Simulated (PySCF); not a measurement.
Gas-phase reaction: InI + 2 H2 + InHCl2 → 2 InH2Cl + HI

Computed with PySCF and rigid-rotor harmonic-oscillator thermochemistry at 1 bar. † marks an energy on the PBE0/def2-TZVP geometry and frequencies; other levels use their own. CCSD(T) freezes the core. All species are closed-shell singlets. I, In: scalar-relativistic def2 core potential, no spin-orbit coupling. InHCl2, InH2Cl: computed as isolated molecules; such fragments, hydroxides, amides, oligomers or adducts are transient or little studied in the gas. CCSD(T) isn't extrapolated to the basis-set limit; its ΔH°(298 K) is 175.8 kJ in def2-SVP and 174.1 kJ in def2-TZVPP. The harmonic model lacks anharmonicity and excited electronic states, which grow with temperature; levels with a mode under 35 cm⁻¹ are left out. Soft modes under 120 cm⁻¹ make the harmonic entropy rough for InHCl2.

```json
[
 {"level": "BLYP/def2-TZVP†", "ΔE electronic, kJ": "214", "ΔH°(298 K), kJ": "212", "ΔS°(298 K), J/K": "-83", "ΔG°(600 K), kJ": "263"},
 {"level": "CCSD(T)/def2-SVP†", "ΔE electronic, kJ": "179", "ΔH°(298 K), kJ": "176", "ΔS°(298 K), J/K": "-83", "ΔG°(600 K), kJ": "228"},
 {"level": "CCSD(T)/def2-TZVPP†", "ΔE electronic, kJ": "177", "ΔH°(298 K), kJ": "174", "ΔS°(298 K), J/K": "-83", "ΔG°(600 K), kJ": "226"},
 {"level": "PBE/def2-SVP", "ΔE electronic, kJ": "187", "ΔH°(298 K), kJ": "183", "ΔS°(298 K), J/K": "-84", "ΔG°(600 K), kJ": "235"},
 {"level": "ωB97X-V/def2-TZVP†", "ΔE electronic, kJ": "162", "ΔH°(298 K), kJ": "159", "ΔS°(298 K), J/K": "-83", "ΔG°(600 K), kJ": "211"}
]
```
ΔH° is lowest at ωB97X-V/def2-TZVP† and highest at BLYP/def2-TZVP†. No reference value is set beside these.
